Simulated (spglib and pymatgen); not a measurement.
Space group P6₃/mmc (No. 194); a = b = 5.7203 Å, c = 4.7061 Å, α = β = 90.00°, γ = 120.00°

```json
[
 {"atom": "Ag", "site": "6h", "symmetry": "mm2", "x": "0.1679", "y": "0.3357", "z": "0.2500"},
 {"atom": "Pd", "site": "2d", "symmetry": "-6m2", "x": "0.6667", "y": "0.3333", "z": "0.2500"}
]
```

All Ag atoms are moved by 0.15 Å along [111], the rest is kept.

### Question
Which space group has the crystal after this change?

### Answer
Monoclinic, point group m (order 2, from 24), Pearson symbol mS16. Sites in one of the equivalent settings:

Space group Cc (No. 9); a = 5.7203 Å, b = 9.9079 Å, c = 4.7061 Å, α = 90.00°, β = 90.00°, γ = 90.00°

| atom | site | symmetry | x | y | z |
|---|---|---|---|---|---|
| Ag | 4a | 1 | 0.0203 | 0.1679 | 0.7703 |
| Ag | 4a | 1 | 0.2684 | 0.5839 | 0.2703 |
| Ag | 4a | 1 | 0.2721 | 0.0839 | 0.2703 |
| Pd | 4a | 1 | 0.0000 | 0.3333 | 0.2500 |

Coordinates from mp-1183206 of the Materials Project (computed, not measured). Worked out with spglib and pymatgen to 0.01 Å.
